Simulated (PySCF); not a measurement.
Gas-phase reaction: 2 GaBr₃ + 3 I₂ → 2 GaI₃ + 3 Br₂

Energies from PySCF (xtb for GFN2), thermal terms from the rigid-rotor harmonic-oscillator model, ideal gas at 1 bar. † marks an energy on the PBE0/def2-TZVP geometry and frequencies; other levels use their own. MP2 and CCSD(T) freeze the core. All species are closed-shell singlets. I: scalar-relativistic def2 core potential, no spin-orbit coupling. Br, Ga: all electrons, no relativistic terms. MP2 isn't extrapolated to the basis-set limit. CCSD(T) isn't extrapolated to the basis-set limit.

```json
[
 {"level": "CCSD(T)/def2-TZVPP†", "ΔH°(298 K), kJ": "___"},
 {"level": "GFN2-xTB", "ΔH°(298 K), kJ": "99"},
 {"level": "M06-2X/def2-TZVP†", "ΔH°(298 K), kJ": "___"},
 {"level": "MP2/def2-SVP†", "ΔH°(298 K), kJ": "261"},
 {"level": "PBE0/def2-QZVP†", "ΔH°(298 K), kJ": "___"},
 {"level": "ωB97M-V/def2-TZVP†", "ΔH°(298 K), kJ": "252"},
 {"level": "ωB97X-V/def2-TZVP†", "ΔH°(298 K), kJ": "256"}
]
```

Task: Some entries are withheld; supply them.

Result: 
- CCSD(T)/def2-TZVPP†, ΔH°(298 K), kJ: 242
- M06-2X/def2-TZVP†, ΔH°(298 K), kJ: 254
- PBE0/def2-QZVP†, ΔH°(298 K), kJ: 246
